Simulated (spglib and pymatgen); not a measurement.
## OsBr4 in Pbca

Space group Pbca (No. 61); a = 6.3821 Å, b = 12.5978 Å, c = 14.8995 Å, α = β = γ = 90.00°

| atom | site | symmetry | x | y | z |
|---|---|---|---|---|---|
| Os | 8c | 1 | 0.4027 | 0.1297 | 0.1828 |
| Br | 8c | 1 | 0.0503 | 0.2488 | 0.4260 |
| Br | 8c | 1 | 0.0710 | 0.2378 | 0.1900 |
| Br | 8c | 1 | 0.2327 | 0.0207 | 0.3098 |
| Br | 8c | 1 | 0.2546 | 0.0095 | 0.0741 |

Task: Expand the sites to the full conventional cell.

Result: 40 atoms, in fractional coordinates:

```tsv
atom	x	y	z
Os	0.0973	0.6297	0.1828
Os	0.0973	0.8703	0.6828
Os	0.4027	0.1297	0.1828
Os	0.4027	0.3703	0.6828
Os	0.5973	0.6297	0.3172
Os	0.5973	0.8703	0.8172
Os	0.9027	0.1297	0.3172
Os	0.9027	0.3703	0.8172
Br	0.0503	0.2488	0.4260
Br	0.0503	0.2512	0.9260
Br	0.4497	0.7488	0.4260
Br	0.4497	0.7512	0.9260
Br	0.5503	0.2488	0.0740
Br	0.5503	0.2512	0.5740
Br	0.9497	0.7488	0.0740
Br	0.9497	0.7512	0.5740
Br	0.0710	0.2378	0.1900
Br	0.0710	0.2622	0.6900
Br	0.4290	0.7378	0.1900
Br	0.4290	0.7622	0.6900
Br	0.5710	0.2378	0.3100
Br	0.5710	0.2622	0.8100
Br	0.9290	0.7378	0.3100
Br	0.9290	0.7622	0.8100
Br	0.2327	0.0207	0.3098
Br	0.2327	0.4793	0.8098
Br	0.2673	0.5207	0.3098
Br	0.2673	0.9793	0.8098
Br	0.7327	0.0207	0.1902
Br	0.7327	0.4793	0.6902
Br	0.7673	0.5207	0.1902
Br	0.7673	0.9793	0.6902
Br	0.2454	0.5095	0.0741
Br	0.2454	0.9905	0.5741
Br	0.2546	0.0095	0.0741
Br	0.2546	0.4905	0.5741
Br	0.7454	0.5095	0.4259
Br	0.7454	0.9905	0.9259
Br	0.7546	0.0095	0.4259
Br	0.7546	0.4905	0.9259
```

Coordinates from mp-28301 of the Materials Project (computed, not measured). (spglib and pymatgen; tolerance 0.01 Å.)
